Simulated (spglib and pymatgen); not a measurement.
**NaTi2Ga5O12 in Pbam**

Space group Pbam (No. 55); a = 9.4636 Å, b = 15.9364 Å, c = 3.0274 Å, α = β = γ = 90.00°

```json
[
 {"atom": "Na", "site": "2d", "symmetry": "..2/m", "x": "0.0000", "y": "0.5000", "z": "0.5000"},
 {"atom": "Ti", "site": "4h", "symmetry": "..m", "x": "0.2287", "y": "0.1428", "z": "0.5000"},
 {"atom": "Ga", "site": "2a", "symmetry": "..2/m", "x": "0.0000", "y": "0.0000", "z": "0.0000"},
 {"atom": "Ga", "site": "4g", "symmetry": "..m", "x": "0.0086", "y": "0.3004", "z": "0.0000"},
 {"atom": "Ga", "site": "4h", "symmetry": "..m", "x": "0.3055", "y": "0.3529", "z": "0.5000"},
 {"atom": "O", "site": "4h", "symmetry": "..m", "x": "0.1064", "y": "0.0536", "z": "0.5000"},
 {"atom": "O", "site": "4g", "symmetry": "..m", "x": "0.3618", "y": "0.4082", "z": "0.0000"},
 {"atom": "O", "site": "4h", "symmetry": "..m", "x": "0.1080", "y": "0.3562", "z": "0.5000"},
 {"atom": "O", "site": "4g", "symmetry": "..m", "x": "0.1409", "y": "0.2036", "z": "0.0000"},
 {"atom": "O", "site": "4g", "symmetry": "..m", "x": "0.3562", "y": "0.1048", "z": "0.0000"},
 {"atom": "O", "site": "4h", "symmetry": "..m", "x": "0.3867", "y": "0.2450", "z": "0.5000"}
]
```

Task: List all atoms of the conventional cell.

Result: 40 atoms, in fractional coordinates:

```json
[
 {"atom": "Na", "x": "0.0000", "y": "0.5000", "z": "0.5000"},
 {"atom": "Na", "x": "0.5000", "y": "0.0000", "z": "0.5000"},
 {"atom": "Ti", "x": "0.2287", "y": "0.1428", "z": "0.5000"},
 {"atom": "Ti", "x": "0.2713", "y": "0.6428", "z": "0.5000"},
 {"atom": "Ti", "x": "0.7287", "y": "0.3572", "z": "0.5000"},
 {"atom": "Ti", "x": "0.7713", "y": "0.8572", "z": "0.5000"},
 {"atom": "Ga", "x": "0.0000", "y": "0.0000", "z": "0.0000"},
 {"atom": "Ga", "x": "0.5000", "y": "0.5000", "z": "0.0000"},
 {"atom": "Ga", "x": "0.0086", "y": "0.3004", "z": "0.0000"},
 {"atom": "Ga", "x": "0.4914", "y": "0.8004", "z": "0.0000"},
 {"atom": "Ga", "x": "0.5086", "y": "0.1996", "z": "0.0000"},
 {"atom": "Ga", "x": "0.9914", "y": "0.6996", "z": "0.0000"},
 {"atom": "Ga", "x": "0.1945", "y": "0.8529", "z": "0.5000"},
 {"atom": "Ga", "x": "0.3055", "y": "0.3529", "z": "0.5000"},
 {"atom": "Ga", "x": "0.6945", "y": "0.6471", "z": "0.5000"},
 {"atom": "Ga", "x": "0.8055", "y": "0.1471", "z": "0.5000"},
 {"atom": "O", "x": "0.1064", "y": "0.0536", "z": "0.5000"},
 {"atom": "O", "x": "0.3936", "y": "0.5536", "z": "0.5000"},
 {"atom": "O", "x": "0.6064", "y": "0.4464", "z": "0.5000"},
 {"atom": "O", "x": "0.8936", "y": "0.9464", "z": "0.5000"},
 {"atom": "O", "x": "0.1382", "y": "0.9082", "z": "0.0000"},
 {"atom": "O", "x": "0.3618", "y": "0.4082", "z": "0.0000"},
 {"atom": "O", "x": "0.6382", "y": "0.5918", "z": "0.0000"},
 {"atom": "O", "x": "0.8618", "y": "0.0918", "z": "0.0000"},
 {"atom": "O", "x": "0.1080", "y": "0.3562", "z": "0.5000"},
 {"atom": "O", "x": "0.3920", "y": "0.8562", "z": "0.5000"},
 {"atom": "O", "x": "0.6080", "y": "0.1438", "z": "0.5000"},
 {"atom": "O", "x": "0.8920", "y": "0.6438", "z": "0.5000"},
 {"atom": "O", "x": "0.1409", "y": "0.2036", "z": "0.0000"},
 {"atom": "O", "x": "0.3591", "y": "0.7036", "z": "0.0000"},
 {"atom": "O", "x": "0.6409", "y": "0.2964", "z": "0.0000"},
 {"atom": "O", "x": "0.8591", "y": "0.7964", "z": "0.0000"},
 {"atom": "O", "x": "0.1438", "y": "0.6048", "z": "0.0000"},
 {"atom": "O", "x": "0.3562", "y": "0.1048", "z": "0.0000"},
 {"atom": "O", "x": "0.6438", "y": "0.8952", "z": "0.0000"},
 {"atom": "O", "x": "0.8562", "y": "0.3952", "z": "0.0000"},
 {"atom": "O", "x": "0.1133", "y": "0.7450", "z": "0.5000"},
 {"atom": "O", "x": "0.3867", "y": "0.2450", "z": "0.5000"},
 {"atom": "O", "x": "0.6133", "y": "0.7550", "z": "0.5000"},
 {"atom": "O", "x": "0.8867", "y": "0.2550", "z": "0.5000"}
]
```

Structure: Materials Project mp-554441, relaxed with DFT. Analysis: spglib and pymatgen, 0.01 Å.
